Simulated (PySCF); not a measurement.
Gas-phase reaction: 6 HBO2 + B3O3H3 ⇌ 3 B(OH)3 + 3 B2O2

Method: PySCF energies (xtb for GFN2) plus ideal-gas RRHO corrections (1 bar). † marks an energy on the PBE0/def2-TZVP geometry and frequencies; other levels use their own. MP2 and CCSD(T) freeze the core. All species are closed-shell singlets. MP2 isn't extrapolated to the basis-set limit; its ΔH°(298 K) is 52.3 kJ in def2-SVP and 59.9 kJ in def2-TZVPP. CCSD(T) isn't extrapolated to the basis-set limit; its ΔH°(298 K) is 52.3 kJ in def2-SVP and 58.6 kJ in def2-TZVPP. The harmonic model lacks anharmonicity and excited electronic states, which grow with temperature; levels with a mode under 35 cm⁻¹ are left out. Internal rotation in B(OH)3 is treated as a harmonic vibration of one conformer, which makes the entropy rough. Warning, large T1 diagnostic: B2O2 (CCSD(T)/def2-SVP†).

```json
[
 {"level": "CCSD(T)/def2-SVP†", "ΔE electronic, kJ": "22", "ΔH°(298 K), kJ": "52", "ΔS°(298 K), J/K": "-190", "ΔG°(1600 K), kJ": "318"},
 {"level": "GFN2-xTB", "ΔE electronic, kJ": "332", "ΔH°(298 K), kJ": "362", "ΔS°(298 K), J/K": "-186", "ΔG°(1600 K), kJ": "628"},
 {"level": "MP2/def2-SVP†", "ΔE electronic, kJ": "22", "ΔH°(298 K), kJ": "52", "ΔS°(298 K), J/K": "-190", "ΔG°(1600 K), kJ": "318"},
 {"level": "MP2/def2-TZVPP†", "ΔE electronic, kJ": "30", "ΔH°(298 K), kJ": "60", "ΔS°(298 K), J/K": "-190", "ΔG°(1600 K), kJ": "325"},
 {"level": "PBE0/def2-QZVP†", "ΔE electronic, kJ": "70", "ΔH°(298 K), kJ": "100", "ΔS°(298 K), J/K": "-190", "ΔG°(1600 K), kJ": "365"}
]
```
ΔH° is lowest at CCSD(T)/def2-SVP† and highest at GFN2-xTB. No reference value is set beside these.
